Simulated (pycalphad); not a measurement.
CALPHAD calculation (pycalphad, COST 507 light-alloy database (1999)), 1 atm. These are 1990s assessments: newer ones move some temperatures and phases. Phase fractions are per mole of atoms. Kinetics are ignored, which matters at the lower temperatures.

Task: Give the equilibrium state of Zr-9.295Sn (wt.%) at 525 K.

Result: hcp, fraction 0.635, with <0.01 Sn wt.%; SNZR4, fraction 0.365, with 24.5 Sn wt.%.

Task: Give the equilibrium state of Zr-9.295Sn (wt.%) at 1400 K.

Result: 
```
T = 1400.00 K, P = 101325 Pa, N = 1 mol of atoms
G = -106318 J/mol, H = 25205 J/mol, S = 93.95 J/(mol K)  (SER reference)
chemical potentials (J/mol): Zr -87852, Sn -340817
phase             fraction      x(Zr)      x(Sn)
BCC_A2              0.9023     0.9408     0.0592
SNZR4               0.0977     0.8000     0.2000
```

Database names, with the compositions (at.%) that they take in these runs: SNZR4: Zr 80 Sn 20. BCC_A2 is bcc.
